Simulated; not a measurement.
**(ScN)1(CdO)2 [001] superlattice, started as rocksalt type: from the cell to its phonons**

Wanted: phonon frequencies of (ScN)1(CdO)2 [001] superlattice, started as rocksalt type and what follows from them.

Program: an electronic-structure code. Level of theory: DFT LDA, scalar-relativistic, plane waves, PAW. Results are calculated unless marked as measured.

The structure was built from a prototype and need not be the compound's stable phase.

## Step 1: The structure

Symmetry: I4/mmm, No. 139, tetragonal system. The conventional cell has a = 3.272 Å, b = 3.272 Å, c = 13.880 Å, α = 90.00°, β = 90.00°, γ = 90.00°. Nearest to Cd lie 5 O at 2.31 Å and 1 N at 2.31 Å. N has 4 Sc at 2.31 Å and 2 Cd at 2.31 Å nearest. Nearest to O lie 5 Cd at 2.31 Å and 1 Sc at 2.31 Å. Sc has 4 N at 2.31 Å and 2 O at 2.31 Å nearest. Farther neighbours and most contacts between anions are not listed.

Structure file:

```cif
data_structure
_symmetry_space_group_name_H-M 'I4/mmm'
_symmetry_Int_Tables_number 139
_cell_length_a 3.2715
_cell_length_b 3.2715
_cell_length_c 13.8800
_cell_angle_alpha 90.000
_cell_angle_beta 90.000
_cell_angle_gamma 90.000
_cell_volume 148.56
loop_
_atom_site_label
_atom_site_type_symbol
_atom_site_symmetry_multiplicity
_atom_site_Wyckoff_symbol
_atom_site_fract_x
_atom_site_fract_y
_atom_site_fract_z
_atom_site_occupancy
Cd1 Cd 4 e 0.50000 0.50000 0.16667 1
N1 N 2 b 0.50000 0.50000 0.00000 1
O1 O 4 e 0.00000 0.00000 0.16667 1
Sc1 Sc 2 a 0.00000 0.00000 0.00000 1
```

## Step 2: Bringing the structure to rest, smearing width 0.1 eV

The cell and atoms are relaxed, since residual forces and stress would shift the frequencies.

The input, input.yaml:

```yaml
crystal:
  lattice:
    - [2.31333, 2.31333, 0.0]
    - [-2.31333, 2.31333, 0.0]
    - [2.31333, 0.0, 6.94]
  atoms:
    - { symbol: Cd, position: [0.333333, 0.666667, 0.333333] }
    - { symbol: Cd, position: [0.666667, 0.333333, 0.666667] }
    - { symbol: "N", position: [0.5, 0.5, 0.0] }
    - { symbol: O, position: [0.833333, 0.166667, 0.333333] }
    - { symbol: O, position: [0.166667, 0.833333, 0.666667] }
    - { symbol: Sc, position: [0.0, 0.0, 0.0] }
kpoints:
  mp_grid: { grid: [10, 10, 10] }
hamiltonian:
  xc: lda
scf:
  occupations: { method: gaussian, width: 0.1 }
output:
  forces: true
  stress: true
  eigenvalues: true
  write_density: true
  write_potential: true
  elf: true
  volumetric_format: npy
relax:
  adjacent_minimum: "off"
  f_tol: 0.005
  max_steps: 80
  cell: { stress_tol: 0.05 }
```

Command:

```bash
dft run input.yaml --threads 8 --pin off --max-ram 14336MiB --backend cpu --events-out ev --progress --plain --runs-dir out
```

Numbers of over 12 decimals in the logs are rounded to 6 here.

The log of the run:

```text
Warning: the atoms were moved onto the symmetric positions of the space group found under crystal.symmetry.tolerance 1.0e-5 (fractional; no operation is sought that the atoms, as they stand in a round, miss by more than twice it, and no atom is moved by as much as it), and the run uses the moved positions. Before a round's move an operation carried an atom to 4.63e-6 Å from where it should land, the largest such dist [...]
Engine: dft, aarch64-unknown-linux-gnu
Pseudopotentials: kind: paw
Pseudopotential: Cd, paw, valence charge 20, recommended cutoff 420 eV (normal), Cd.paw
Pseudopotential: N, paw, valence charge 5, recommended cutoff 420 eV (normal), N.paw
Pseudopotential: O, paw, valence charge 6, recommended cutoff 420 eV (normal), O.paw
Pseudopotential: Sc, paw, valence charge 11, recommended cutoff 420 eV (normal), Sc.paw
Functional definition: SPW92
  exchange = slater_x
  correlation = pw_c
Crystal: 6 atoms, lattice volume = 74.279 Å³
Basis set: ecut = 420 eV, 1491 PW (Γ)
Bands: 41, of which v1, the nominal top of the filled ones, is band 34 counted from 1 (33 counted from 0)
Symmetry: 16 space group operations
Space group: I4/mmm (ITA 139), of the structure as read, at distance tolerance 4.2e-5 Å
k-points: 102 of 1000
Non-local potential: Cd, projectors of the file, l = 0: 3, l = 1: 2, l = 2: 2, l = 3: 1
Non-local potential: N, projectors of the file, l = 0: 2, l = 1: 2, l = 2: 1
Non-local potential: O, projectors of the file, l = 0: 2, l = 1: 2, l = 2: 1
Non-local potential: Sc, projectors of the file, l = 0: 3, l = 1: 2, l = 2: 3, l = 3: 1
PAW form: soft (Blöchl's): semilocal exchange-correlation on the pseudo side does not see the compensation charge
PAW frozen core: Cd, regenerated for the run's functional, and the local potential with it (the file was generated under x = pbe(κ = 0.804, μ = 0.219515), c = pbe(β = 0.066725))
PAW frozen core: N, regenerated for the run's functional, and the local potential with it (the file was generated under x = pbe(κ = 0.804, μ = 0.219515), c = pbe(β = 0.066725))
PAW frozen core: O, regenerated for the run's functional, and the local potential with it (the file was generated under x = pbe(κ = 0.804, μ = 0.219515), c = pbe(β = 0.066725))
PAW frozen core: Sc, regenerated for the run's functional, and the local potential with it (the file was generated under x = pbe(κ = 0.804, μ = 0.219515), c = pbe(β = 0.066725))
PAW one-centre angular grid: Cd, 590 points (default); XC on 64 Gauss nodes
PAW one-centre angular grid: N, 110 points (default); XC on 64 Gauss nodes
PAW one-centre angular grid: O, 110 points (default); XC on 64 Gauss nodes
PAW one-centre angular grid: Sc, 590 points (default); XC on 64 Gauss nodes
Initial density: superposition of atomic densities (neutral atoms: chi_scale 0, normalization atom), corrected by the library's trained network
Initial wavefunctions: pseudopotential atomic-orbital guess
Functional: x = slater, c = lda
SCF iter   1: F=—  HF=-19812.308752 eV  |F-HF|=—  |Δ(HF+E_count)|=         —  Δρ=1.64e-2  dr2=1.83e-1  ethr=1.77e-3  ⟨swp⟩=5.6  Hψ=13653  notcnv=0
preconditioner: auto → Resta (q_TF=auto, 2.688 Å⁻¹)  ε∞=6.3  [insulator: Δε(μ)=0.198 eV  Ē_g=13.222 eV  σ=0.100 eV  W_gap=0.84  n_scr=20 (ndim 8)  ℏωp=30.5 eV  f_vac=0.000  D(μ)=0.07/eV (n_scr^D=0)  ε∞_Penn≈6.3]
SCF iter   2: F=—  HF=-19812.264482 eV  |F-HF|=—  |Δ(HF+E_count)|=   4.43e-2  Δρ=5.87e-3  dr2=2.71e-2  ethr=2.70e-4  ⟨swp⟩=2.7  Hψ=7260  notcnv=0  defer=174
SCF iter   3: F=—  HF=-19812.257467 eV  |F-HF|=—  |Δ(HF+E_count)|=   7.02e-3  Δρ=1.48e-3  dr2=1.21e-3  ethr=3.98e-5  ⟨swp⟩=2.0  Hψ=5936  notcnv=0  defer=174
SCF iter   4: F=—  HF=-19812.257129 eV  |F-HF|=—  |Δ(HF+E_count)|=   3.38e-4  Δρ=2.46e-4  dr2=5.72e-5  ethr=1.79e-6  ⟨swp⟩=2.1  Hψ=5364  notcnv=0  defer=174
SCF iter   5: F=—  HF=-19812.257123 eV  |F-HF|=—  |Δ(HF+E_count)|=   5.67e-6  Δρ=7.99e-5  dr2=5.20e-6  ethr=8.41e-8  ⟨swp⟩=2.0  Hψ=5922  notcnv=0  defer=175
SCF iter   6: F=—  HF=-19812.257122 eV  |F-HF|=—  |Δ(HF+E_count)|=   5.64e-7  Δρ=1.69e-5  dr2=3.66e-7  ethr=7.64e-9  ⟨swp⟩=2.2  Hψ=5342  notcnv=0  defer=175
SCF iter   7: F=-19812.257122 eV  HF=-19812.257122 eV  |F-HF|=3.01e-8  |Δ(HF+E_count)|=   8.10e-8  Δρ=5.09e-6  dr2=3.78e-8  ethr=1.47e-10  ⟨swp⟩=11.1  Hψ=23568  notcnv=0
SCF 1 converged in 7 iterations: F = -19812.257122 eV  dr2 = 3.78e-8
  greatest PAW one-centre occupation: 1.000 electrons in one spin orbital (limit 2), on the Cd atom at site 1 (counted from 0), in its partial waves of l = 0
relax step   1: F+E_penalty+E_count = -19812.25712219 eV  Δ(F+E_penalty+E_count) = +0.000e0 eV  max|allowed force component| = 5.805e-1 eV/Å  Δτ_max = 0.0000 Å  P = -6.773 GPa  Ω = 74.279 Å³  (7 SCF iters, dr2 threshold 1.00e-7 eV, accepted)
Crystal: 6 atoms, lattice volume = 70.658 Å³
Basis set: ecut = 420 eV, 1355 PW (Γ)
Initial density: handed on by an earlier stage of this run
Initial wavefunctions: those handed on with the density
iter 1 solved again at ethr=1.17e-4 eV; its pass at ethr=3.10e-3 eV (dr2=7.97e-2 eV) is discarded
SCF iter   1: F=—  HF=-19812.390110 eV  |F-HF|=—  |Δ(HF+E_count)|=         —  Δρ=8.00e-3  dr2=7.98e-2  ethr=1.17e-4  ⟨swp⟩=1.0  Hψ=17501  notcnv=0
preconditioner: auto → Resta (q_TF=auto, 2.711 Å⁻¹)  ε∞=6.3  [insulator: Δε(μ)=0.418 eV  Ē_g=13.531 eV  σ=0.100 eV  W_gap=1.00  n_scr=20 (ndim 8)  ℏωp=31.2 eV  f_vac=0.000  D(μ)=0.00/eV (n_scr^D=0)  ε∞_Penn≈6.3]
SCF iter   2: F=—  HF=-19812.376444 eV  |F-HF|=—  |Δ(HF+E_count)|=   1.37e-2  Δρ=3.22e-3  dr2=2.20e-2  ethr=1.17e-4  ⟨swp⟩=2.0  Hψ=4812  notcnv=0
SCF iter   3: F=—  HF=-19812.371232 eV  |F-HF|=—  |Δ(HF+E_count)|=   5.21e-3  Δρ=8.72e-4  dr2=2.08e-3  ethr=3.24e-5  ⟨swp⟩=2.0  Hψ=4867  notcnv=0
SCF iter   4: F=—  HF=-19812.370561 eV  |F-HF|=—  |Δ(HF+E_count)|=   6.70e-4  Δρ=2.19e-4  dr2=4.84e-5  ethr=3.06e-6  ⟨swp⟩=2.0  Hψ=5358  notcnv=0  defer=1
SCF iter   5: F=—  HF=-19812.370545 eV  |F-HF|=—  |Δ(HF+E_count)|=   1.60e-5  Δρ=9.07e-5  dr2=4.05e-6  ethr=7.11e-8  ⟨swp⟩=2.0  Hψ=6052  notcnv=0  defer=1
SCF iter   6: F=-19812.370544 eV  HF=-19812.370544 eV  |F-HF|=1.58e-7  |Δ(HF+E_count)|=   1.20e-6  Δρ=2.31e-5  dr2=2.55e-7  ethr=8.82e-10  ⟨swp⟩=11.4  Hψ=31617  notcnv=0
SCF 2 converged in 6 iterations: F = -19812.370544 eV  dr2 = 2.55e-7
relax step   2: F+E_penalty+E_count = -19812.37054400 eV  Δ(F+E_penalty+E_count) = -1.134e-1 eV  max|allowed force component| = 1.803e-1 eV/Å  Δτ_max = 0.0432 Å  P = +2.037 GPa  Ω = 70.658 Å³  energy of the carried Pulay correction = +1.430e-2 eV  (6 SCF iters, dr2 threshold 6.00e-7 eV, accepted)
[...]
SCF iter   3: F=—  HF=-19812.378096 eV  |F-HF|=—  |Δ(HF+E_count)|=   1.92e-4  Δρ=2.38e-4  dr2=1.36e-4  ethr=1.09e-6  ⟨swp⟩=2.0  Hψ=4625  notcnv=0
SCF iter   4: F=—  HF=-19812.378052 eV  |F-HF|=—  |Δ(HF+E_count)|=   4.33e-5  Δρ=8.98e-5  dr2=1.35e-5  ethr=2.00e-7  ⟨swp⟩=2.0  Hψ=4915  notcnv=0
SCF iter   5: F=—  HF=-19812.378048 eV  |F-HF|=—  |Δ(HF+E_count)|=   3.99e-6  Δρ=2.92e-5  dr2=7.63e-7  ethr=1.99e-8  ⟨swp⟩=2.3  Hψ=5537  notcnv=0
SCF iter   6: F=-19812.378048 eV  HF=-19812.378048 eV  |F-HF|=4.94e-8  |Δ(HF+E_count)|=   1.90e-7  Δρ=9.29e-6  dr2=8.52e-8  ethr=8.82e-10  ⟨swp⟩=8.5  Hψ=24313  notcnv=0
SCF 3 converged in 6 iterations: F = -19812.378048 eV  dr2 = 8.52e-8
relax step   3: F+E_penalty+E_count = -19812.37804800 eV  Δ(F+E_penalty+E_count) = -7.504e-3 eV  max|allowed force component| = 7.588e-2 eV/Å  Δτ_max = 0.0107 Å  P = +0.412 GPa  Ω = 71.283 Å³  energy of the carried Pulay correction = +1.178e-2 eV  (6 SCF iters, dr2 threshold 6.00e-7 eV, accepted)
[...]
relax step   4: F+E_penalty+E_count = -19812.37911599 eV  Δ(F+E_penalty+E_count) = -1.068e-3 eV  max|allowed force component| = 1.172e-2 eV/Å  Δτ_max = 0.0084 Å  P = +0.046 GPa  Ω = 71.454 Å³  energy of the carried Pulay correction = +1.109e-2 eV  (6 SCF iters, dr2 threshold 6.00e-7 eV, accepted)
[...]
relax step   5: F+E_penalty+E_count = -19812.37928851 eV  Δ(F+E_penalty+E_count) = -1.725e-4 eV  max|allowed force component| = 3.020e-3 eV/Å  Δτ_max = 0.0016 Å  P = +0.045 GPa  Ω = 71.452 Å³  energy of the carried Pulay correction = +1.110e-2 eV  (6 SCF iters, dr2 threshold 8.09e-8 eV, accepted)
[...]
relax step   6: F+E_penalty+E_count = -19812.37017075 eV  Δ(F+E_penalty+E_count) = +9.118e-3 eV  max|allowed force component| = 2.823e-3 eV/Å  Δτ_max = 0.0000 Å  P = -0.147 GPa  Ω = 71.452 Å³  stress off target by 2.03e-1 GPa  SCF on the basis re-selected at this cell (its energy is not comparable with the rows above)  (6 SCF iters)
[...]
relax step   7: F+E_penalty+E_count = -19812.37042082 eV  Δ(F+E_penalty+E_count) = -2.501e-4 eV  max|allowed force component| = 3.363e-3 eV/Å  Δτ_max = 0.0006 Å  P = -0.004 GPa  Ω = 71.397 Å³  energy of the carried Pulay correction = +2.179e-4 eV  (6 SCF iters, dr2 threshold 1.03e-7 eV, accepted)
iter 1 solved again at ethr=1.73e-8 eV; its pass at ethr=3.10e-3 eV (dr2=1.17e-5 eV) is discarded
SCF iter   1: F=—  HF=-19812.370212 eV  |F-HF|=—  |Δ(HF+E_count)|=         —  Δρ=7.04e-6  dr2=5.55e-9  ethr=1.73e-8  ⟨swp⟩=3.0  Hψ=24277  notcnv=0
preconditioner: auto → Resta (q_TF=auto, 2.706 Å⁻¹)  ε∞=6.2  [insulator: Δε(μ)=0.185 eV  Ē_g=13.582 eV  σ=0.100 eV  W_gap=0.71  n_scr=20 (ndim 8)  ℏωp=31.1 eV  f_vac=0.000  D(μ)=0.03/eV (n_scr^D=0)  ε∞_Penn≈6.2]
SCF iter   2: F=—  HF=-19812.370215 eV  |F-HF|=—  |Δ(HF+E_count)|=   2.69e-6  Δρ=3.41e-6  dr2=1.03e-9  ethr=8.17e-12  ⟨swp⟩=2.0  Hψ=7050  notcnv=0
iter 3 did not close the SCF: its close was put off for the readings that it lacked (scf_convergence_deferred on its scf_iter line)
SCF iter   3: F=-19812.370215 eV  HF=-19812.370215 eV  |F-HF|=7.28e-12  |Δ(HF+E_count)|=  5.20e-10  Δρ=6.51e-7  dr2=4.89e-11  ethr=1.51e-12  ⟨swp⟩=2.1  Hψ=4984  notcnv=0
iter 4 did not close the SCF: its close was put off for the readings that it lacked (scf_convergence_deferred on its scf_iter line)
SCF iter   4: F=-19812.370215 eV  HF=-19812.370215 eV  |F-HF|=0.00e0  |Δ(HF+E_count)|=  1.46e-11  Δρ=3.18e-8  dr2=9.94e-13  ethr=1.00e-12  ⟨swp⟩=1.0  Hψ=4182  notcnv=0
iter 5 did not close the SCF: its close was put off for the readings that it lacked (scf_convergence_deferred on its scf_iter line)
SCF iter   5: F=-19812.370215 eV  HF=-19812.370215 eV  |F-HF|=0.00e0  |Δ(HF+E_count)|=    0.00e0  Δρ=1.54e-8  dr2=1.81e-13  ethr=1.00e-12  ⟨swp⟩=1.0  Hψ=4182  notcnv=0
iter 6 did not close the SCF: its close was put off for the readings that it lacked (scf_convergence_deferred on its scf_iter line)
SCF iter   6: F=-19812.370215 eV  HF=-19812.370215 eV  |F-HF|=3.64e-12  |Δ(HF+E_count)|=    0.00e0  Δρ=4.54e-9  dr2=1.68e-14  ethr=1.00e-12  ⟨swp⟩=1.0  Hψ=4182  notcnv=0
SCF iter   7: F=-19812.370215 eV  HF=-19812.370215 eV  |F-HF|=7.28e-12  |Δ(HF+E_count)|=  7.28e-12  Δρ=9.72e-10  dr2=1.25e-15  ethr=1.00e-12  ⟨swp⟩=2.2  Hψ=10938  notcnv=0
SCF 8 converged in 7 iterations: F = -19812.370215 eV  dr2 = 1.25e-15
relax step   8: F+E_penalty+E_count = -19812.37021507 eV  Δ(F+E_penalty+E_count) = +2.058e-4 eV  max|allowed force component| = 3.374e-3 eV/Å  Δτ_max = 0.0000 Å  P = -0.007 GPa  Ω = 71.397 Å³  stress off target by 8.08e-3 GPa  SCF on the basis re-selected at this cell (its energy is not comparable with the rows above)  (7 SCF iters)
basis re-selected at this cell: Δ(F+E_penalty+E_count) = +2.058e-4 eV, ΔP = -0.002 GPa vs the last step (what re-selecting the basis moved, of the pressure what is left beyond the Pulay correction that the steps carried, after the strain that the cell walked since its last selection, with what the two solves' SCF thresholds leave and, on support functions, any second-order correction that the steps lacked; it is no m [...]
SCF converged after 7 iterations
Free energy (F): -19812.370215 eV
Harris-Foulkes:  -19812.370215 eV  (|F-HF|=7.28e-12)
Internal energy: -19812.370070 eV  (E = F + TS)
E sigma→0 (E₀):  -19812.370143 eV
Entropy (-TS):   -0.000145 eV (-0.024 meV/atom)
Fermi energy:    13.801108 eV
--- Per-component energies (eV) ---
  E_band       = -769.807032
  E_kinetic    = 1753.973297
  E_local      = -7151.211737  (includes V_loc(G=0)·N_el)
  E_nonlocal   = 315.332541
  E_hartree    = 3222.939858
  E_xc         = -661.671577
  E_vxc        = -837.802832  (∫ρ·V_xc dr)
  E_paw        = -9218.499984  (= ΣΔE_a)
  E_vpaw       = -1295.983044  (= ΣTr[D̂ρ^β])
  E_aug_tail   = 0.005027  (compensation charges beyond the density's cutoff)
  E_ewald      = -8075.349443
  E_core_change = 2.111947  (= ΣΔE_core)
  E_smearing   = -0.000145  (= −TS)
  E_closure    = 0.000000  (closes the sum)
  Σ components = -19812.370215   (vs F -19812.370215, Δ=0.00e0)
--- Forces (eV/Å), atoms counted from 1 ---
  atom   1  Cd     0.00000000     0.00000000     0.00337404
  atom   2  Cd     0.00000000     0.00000000    -0.00337404
  atom   3  N      0.00000000    -0.00000000     0.00000000
  atom   4  O      0.00000000     0.00000000    -0.00221574
  atom   5  O      0.00000000     0.00000000     0.00221574
  atom   6  Sc    -0.00000000     0.00000000     0.00000000
  max |Σ_I F_I| component: 3.16e-30 eV/Å
--- Stress (GPa, compression-positive) ---
       -0.006030       0.000000       0.000000
        0.000000      -0.006030       0.000000
        0.000000       0.000000      -0.008077
  P = ⅓ Tr σ = -0.0067 GPa (-0.067 kbar)
--- Band table (eV; the first three rows and the last of 102) ---
  k-point 0: bands = [... 30 lower, 11.0149, 11.9875, 13.6282, 13.6282, 13.8439, 14.7401, 17.5341, 17.5341, ... 3 higher]
  k-point 1: bands = [... 30 lower, 11.0064, 11.8187, 13.6311, 13.6311, 14.0670, 14.7399, 17.5314, 17.5314, ... 3 higher]
  k-point 2: bands = [... 30 lower, 10.9822, 11.4728, 13.6380, 13.6380, 14.5711, 14.7395, 17.5243, 17.5243, ... 3 higher]
  k-point 101: bands = [... 30 lower, 10.7672, 11.9801, 12.3252, 12.3392, 16.3345, 16.3450, 17.6939, 18.3904, ... 3 higher]
--- Relaxed structure (6 steps of the walk, 6 accepted, 2 SCFs on fresh bases) ---
  F+E_penalty+E_count = -19812.37021507 eV   max|allowed force component| = 3.374e-3 eV/Å   (the final SCF, on the basis selected at the relaxed cell)
  cell:  # Å, volume = 71.3969 Å³
    - [2.295384, 2.295384, 0.0]
    - [-2.295384, 2.295384, 0.0]
    - [2.295384, 0, 6.775454]
  atoms:
    - { symbol: Cd, position: [0.334587, 0.665413, 0.330826] }
    - { symbol: Cd, position: [0.665413, 0.334587, 0.669174] }
    - { symbol: N, position: [0.5, 0.5, 0.0] }
    - { symbol: O, position: [0.837662, 0.162338, 0.324676] }
    - { symbol: O, position: [0.162338, 0.837662, 0.675324] }
    - { symbol: Sc, position: [0, 0, 0.0] }
```

Elapsed: 16 s, on 8 threads of Arm Neoverse V2, shared host; peak memory 0.79 GiB; 2 min of CPU time.

The steps of the relaxation:

```csv
step,energy less that of the first step (eV),largest force component (eV/Å),pressure (GPa),volume (Å³)
1,0.0000,0.5805,-6.77,74.28
2,-0.1134,0.1803,2.04,70.66
3,-0.1209,0.0759,0.41,71.28
4,-0.1220,0.0117,0.05,71.45
5,-0.1222,0.0030,0.05,71.45
6*,-0.1130,0.0028,-0.15,71.45
7,-0.1133,0.0034,0.00,71.40
8*,-0.1131,0.0034,-0.01,71.40
```

Relaxation steps marked * repeat the geometry before them on a plane-wave basis chosen anew for their cell, so energy and pressure can jump there.

The run keeps the 16 symmetry operations that it works with, so distortions that break them were not tested.

```csv
"conventional cell, symmetrised",before,after,change
a (Å),3.272,3.246,-0.8 %
b (Å),3.272,3.246,-0.8 %
c (Å),13.880,13.551,-2.4 %
volume (Å³/atom),12.38,11.90,-3.9 %
```

The atoms that moved most (Å, as changes of fractional coordinates times the final cell):

```csv
atom,dx,dy,dz,length
O4,0.000,0.000,-0.059,0.059
O5,0.000,0.000,0.059,0.059
Cd1,0.000,0.000,-0.017,0.017
Cd2,0.000,0.000,0.017,0.017
```

Final coordinates:

```xyz
6
Lattice="2.2954 2.2954 0.0000 -2.2954 2.2954 0.0000 2.2954 0.0000 6.7755" Properties=species:S:1:pos:R:3 pbc="T T T"
Cd    0.0000    2.2954    2.2415
Cd    2.2954    2.2954    4.5340
N     0.0000    2.2954    0.0000
O     2.2954    2.2954    2.1998
O     0.0000    2.2954    4.5756
Sc    0.0000    0.0000    0.0000
```

Numbers from this step:

* pressure: -0.006712 GPa
* volume per atom: 11.90 Å³
* gap on the k-mesh: 0.1852 eV
* direct gap on mesh: 0.2157 eV

Valence density in the ac plane of the conventional cell at fractional y = 0.000, with atoms of Cd and N and O and Sc within 0.2 Å of it. It is the smooth field of the valence electrons, not physical close to the nuclei.

Values in e/Å³, 24 rows by 14 columns, each cell a mean:
```
 6  5  3  1  0  0  0  0  0  0  0  1  3  5
 1  1  0  0  0  0  0  0  0  0  0  0  1  1
 2  1  1  0  0  0  0  0  0  0  0  0  1  1
 7  5  3  1  0  0  0  0  0  0  0  1  3  6
 4  3  2  1  0  0  0  0  0  0  0  1  2  3
 1  0  0  0  0  0  0  0  0  0  0  0  0  1
 3  2  1  1  0  0  0  0  0  0  0  1  2  3
20 15  7  2  1  0  0  0  0  0  1  3 10 17
15 12  6  2  1  0  0  0  0  0  1  3  8 13
 1  1  1  0  0  0  0  0  0  0  0  0  1  1
 1  1  1  0  0  0  0  0  0  0  0  0  1  1
 3  3  2  1  0  0  0  0  0  0  1  1  2  3
 3  2  1  1  0  0  0  0  0  0  0  1  2  2
 1  1  0  0  0  0  0  0  0  0  0  0  0  1
 3  3  1  1  0  0  0  0  0  0  0  1  2  3
21 16  8  3  1  0  0  0  0  0  1  4 10 18
14 11  5  2  1  0  0  0  0  0  1  2  7 12
 1  1  1  0  0  0  0  0  0  0  0  0  1  1
 1  1  0  0  0  0  0  0  0  0  0  0  1  1
 6  4  2  1  0  0  0  0  0  0  0  1  3  5
 5  4  2  1  0  0  0  0  0  0  0  1  3  5
 1  1  0  0  0  0  0  0  0  0  0  0  0  1
 2  1  1  0  0  0  0  0  0  0  0  0  1  2
 7  6  4  1  0  0  0  0  0  0  1  2  5  6
```
Columns run along a (3.2 Å), rows up along c (13.6 Å), edges of the conventional cell, whose origin can differ from the input's. Atoms in or near the plane, at fractional coordinates: Cd at (0.00, 0.67), Cd at (0.00, 0.33), N at (0.00, 0.50), O at (0.00, 0.16), O at (0.00, 0.84), Sc at (0.00, 0.00).

(Part 1 of 2 ends here.)

[Logs are printed without paths, hosts, clocks, repeated set-up lines and the standing remarks that a program may print on its own settings, such as how far it seeks lower states.]

[Hosts, paths, dates, database ids (printed as entryN), source tags and the programs' standing remarks are cut or masked in the printed files.]
